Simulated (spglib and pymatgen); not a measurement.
This cell was written in a non-standard basis with a shifted origin.

```
ErZn12
1.0
    8.76024     0.00000    -5.07965
   -4.38012     4.38012     2.53982
   -4.38012    -4.38012     7.61948
Er Zn
1 12
Direct
  0.14769   0.68510   0.77323
  0.86352   0.61676   0.27323
  0.43186   0.75344   0.27323
  0.85481   0.03866   0.12679
  0.44057   0.33154   0.41967
  0.14769   0.68510   0.27323
  0.79413   0.97798   0.77323
  0.14769   0.18510   0.77323
  0.50125   0.39222   0.77323
  0.21603   0.96927   0.05740
  0.64769   0.18510   0.77323
  0.64769   0.68510   0.27323
  0.07935   0.40093   0.48906
```

**Question.** Determine the space group and list the independent atoms.

**Answer.** Tetragonal, point group 4/mmm, Pearson symbol tI26; the primitive cell holds 13 atoms. Sites, in one of the equivalent choices of origin:

Space group I4/mmm (No. 139); a = 8.760 Å, b = 8.760 Å, c = 5.080 Å, α = 90.00°, β = 90.00°, γ = 90.00°

| atom | site | symmetry | x | y | z |
|---|---|---|---|---|---|
| Er | 2a | 4/mmm | 0.0000 | 0.0000 | 0.0000 |
| Zn | 8j | m2m. | 0.0000 | 0.2158 | 0.5000 |
| Zn | 8f | ..2/m | 0.2500 | 0.2500 | 0.2500 |
| Zn | 8i | m2m. | 0.0000 | 0.3536 | 0.0000 |

The structure is the DFT-relaxed one (GGA, GGA+U or r2SCAN) of Materials Project entry mp-30614. Worked out with spglib and pymatgen to 0.01 Å.
